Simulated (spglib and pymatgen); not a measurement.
## DyAl$_{3}$ structure problem

A powder of DyAl₃ is hexagonal.

Simulated powder pattern, Fe Kα, λ = 1.93735 Å (kinematic, ideal powder, no thermal factors, no anomalous dispersion; the 18 strongest lines at most, above 1 %, up to 2θ = 90°):

```json
[
 {"2θ (°)": "21.20", "I/Imax (%)": "9.1"},
 {"2θ (°)": "24.27", "I/Imax (%)": "51"},
 {"2θ (°)": "31.85", "I/Imax (%)": "100"},
 {"2θ (°)": "37.15", "I/Imax (%)": "56"},
 {"2θ (°)": "41.78", "I/Imax (%)": "14"},
 {"2θ (°)": "44.88", "I/Imax (%)": "40"},
 {"2θ (°)": "48.07", "I/Imax (%)": "30"},
 {"2θ (°)": "49.73", "I/Imax (%)": "92"},
 {"2θ (°)": "57.13", "I/Imax (%)": "20"},
 {"2θ (°)": "59.62", "I/Imax (%)": "14"},
 {"2θ (°)": "62.27", "I/Imax (%)": "28"},
 {"2θ (°)": "63.67", "I/Imax (%)": "24"},
 {"2θ (°)": "66.98", "I/Imax (%)": "11"},
 {"2θ (°)": "70.14", "I/Imax (%)": "8.8"},
 {"2θ (°)": "79.16", "I/Imax (%)": "22"},
 {"2θ (°)": "79.29", "I/Imax (%)": "8.8"},
 {"2θ (°)": "86.60", "I/Imax (%)": "12"},
 {"2θ (°)": "87.85", "I/Imax (%)": "15"}
]
```

Task: Assign Miller indices and find the cell.

Result: Centring P, a = b = 6.082 Å, c = 9.513 Å, α = β = 90.00°, γ = 120.00°. Lines: 21.20° (1 0 -1 0), 24.27° (1 0 -1 1), 31.85° (1 0 -1 2), 37.15° (1 1 -2 0), 41.78° (1 0 -1 3), 44.88° (2 0 -2 1), 48.07° (0004), 49.73° (2 0 -2 2), 57.13° (2 0 -2 3), 59.62° (2 1 -3 1), 62.27° (1 1 -2 4), 63.67° (2 1 -3 2), 66.98° (3 0 -3 0), 70.14° (2 1 -3 3), 79.16° (2 2 -4 0), 79.29° (1 0 -1 6), 86.60° (3 0 -3 4), 87.85° (3 1 -4 2). The structure behind the pattern has space group P6₃/mmc (No. 194); the lines alone need not fix it.

Coordinates from mp-569981 of the Materials Project (computed, not measured). Analysis: spglib and pymatgen, 0.01 Å.
